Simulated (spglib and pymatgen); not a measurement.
## Sr(SiAu)₂ in I4/mmm

Space group I4/mmm (No. 139); a = 4.4328 Å, b = 4.4328 Å, c = 10.1042 Å, α = 90.00°, β = 90.00°, γ = 90.00°

```tsv
atom	site	symmetry	x	y	z
Sr	2a	4/mmm	0.0000	0.0000	0.0000
Si	4e	4mm	0.0000	0.0000	0.3824
Au	4d	-4m2	0.0000	0.5000	0.2500
```

Describe the stacking of atomic layers parallel to (101) and the surface mesh of an ideal cut.

Surface mesh 4.433 Å × 5.945 Å, angle 111.9°, area 24.46 Å². The stacking repeats (up to a lateral shift) every 4.059 Å. Layers (atoms within 0.1 Å grouped), per mesh:

```
layer  height (Å)  atoms  gap to next (Å)
-----  ----------  -----  ---------------
1            0.00     Sr             1.01
2            1.01     Au             0.54
3            1.55     Si             0.95
4            2.51     Si             0.54
5            3.04     Au             1.01
```

Coordinates from mp-7365 of the Materials Project (computed, not measured). Worked out with spglib and pymatgen to 0.01 Å.
